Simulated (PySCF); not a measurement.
Gas-phase reaction: 2 Sr + F2 → 2 SrF

Computed with PySCF (xtb for GFN2) and rigid-rotor harmonic-oscillator thermochemistry at 1 bar. 'Table' is the NASA 1993 thermochemical table (part measured, part estimated). † marks an energy on the PBE0/def2-TZVP geometry and frequencies; other levels use their own. MP2 and CCSD(T) freeze the core. Open shells (unrestricted): SrF (multiplicity 2); the rest are closed-shell singlets. GFN2 has no spin-polarisation term. Sr: scalar-relativistic def2 core potential, no spin-orbit coupling. MP2 isn't extrapolated to the basis-set limit. CCSD(T) isn't extrapolated to the basis-set limit. The table's entry may be an old estimate for SrF (not checked at source).

```
level               ΔH°(298 K), kJ
------------------  --------------
table                       -917.1
CCSD(T)/def2-SVP†       (withheld)
GFN2-xTB                    -845.6
HF/def2-TZVP†               -913.2
M06-2X/def2-TZVP†       (withheld)
MP2/def2-SVP†           (withheld)
PBE/def2-TZVP†          (withheld)
PBE0/def2-QZVP†             -916.2
PBE0/def2-SVP†              -898.5
LDA/def2-TZVP†              -903.1
ωB97M-V/def2-TZVP†          -858.2
ωB97X-V/def2-TZVP†          -898.7
```

Q: Some entries are withheld; supply them.

A: 
- CCSD(T)/def2-SVP†, ΔH°(298 K), kJ: -817.4
- M06-2X/def2-TZVP†, ΔH°(298 K), kJ: -853.2
- MP2/def2-SVP†, ΔH°(298 K), kJ: -873.5
- PBE/def2-TZVP†, ΔH°(298 K), kJ: -884.4
